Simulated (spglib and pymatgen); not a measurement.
Space group P-3m1 (No. 164); a = b = 4.593 Å, c = 7.346 Å, α = β = 90.00°, γ = 120.00°

```
atom  site  symmetry       x       y       z
----  ----  --------  ------  ------  ------
Li      1b      -3m.  0.0000  0.0000  0.5000
Li      2d       3m.  0.6667  0.3333  0.3533
Nd      1a      -3m.  0.0000  0.0000  0.0000
Sb      2d       3m.  0.3333  0.6667  0.2555
```

Q: List all atoms of the conventional cell.

A: 6 atoms, in fractional coordinates:

```csv
atom,x,y,z
Li,0.0000,0.0000,0.5000
Li,0.3333,0.6667,0.6467
Li,0.6667,0.3333,0.3533
Nd,0.0000,0.0000,0.0000
Sb,0.3333,0.6667,0.2555
Sb,0.6667,0.3333,0.7445
```

Coordinates from mp-1018769 of the Materials Project (computed, not measured). Worked out with spglib and pymatgen to 0.01 Å.
